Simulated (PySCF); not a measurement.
Gas-phase reaction: 2 SiCl₃OH + SiO → SiO(OH)₂ + SiCl₂ + SiCl₄

Computed with PySCF (xtb for GFN2) and rigid-rotor harmonic-oscillator thermochemistry at 1 bar. † marks an energy on the PBE0/def2-TZVP geometry and frequencies; other levels use their own. MP2 and CCSD(T) freeze the core. 6-31G* has spherical d functions here. All species are closed-shell singlets. SiCl₃OH, SiO(OH)₂: computed as isolated molecules; such fragments, hydroxides, amides, oligomers or adducts are transient or little studied in the gas. MP2 isn't extrapolated to the basis-set limit; its ΔH°(298 K) is 155.3 kJ in def2-SVP and 133.5 kJ in def2-TZVPP. CCSD(T) isn't extrapolated to the basis-set limit; its ΔH°(298 K) is 146.8 kJ in def2-SVP and 127.5 kJ in def2-TZVPP. The harmonic model lacks anharmonicity and excited electronic states, which grow with temperature; levels with a mode under 35 cm⁻¹ are left out. Internal rotation in SiCl₃OH, SiO(OH)₂ is treated as a harmonic vibration of one conformer, which makes the entropy rough. Warning, large T1 diagnostic: SiO (CCSD(T)/def2-SVP†).

ΔH° and ΔS° at 298 K: CCSD(T)/def2-SVP† 147 kJ, -10 J/K; GFN2-xTB 12 kJ, -9 J/K; HF/6-31G* 134 kJ, -9 J/K; HF/def2-TZVP† 121 kJ, -10 J/K; M06-2X/def2-TZVP† 113 kJ, -10 J/K; MP2/def2-SVP† 155 kJ, -10 J/K.

### Question
With the heat capacities included, give log10 K (1 bar) at 600, 800, 1400, 2000, 2500 K from CCSD(T)/def2-SVP†, GFN2-xTB, HF/6-31G*, HF/def2-TZVP†, M06-2X/def2-TZVP†, MP2/def2-SVP†.

### Answer
```tsv
T (K)	CCSD(T)/def2-SVP†	GFN2-xTB	HF/6-31G*	HF/def2-TZVP†	M06-2X/def2-TZVP†	MP2/def2-SVP†
600	-13.4	-1.6	-12.3	-11.1	-10.4	-14.1
800	-10.3	-1.4	-9.4	-8.6	-8.0	-10.8
1400	-6.3	-1.2	-5.7	-5.3	-5.0	-6.6
2000	-4.7	-1.1	-4.3	-4.0	-3.8	-4.9
2500	-4.0	-1.1	-3.7	-3.4	-3.3	-4.1
```
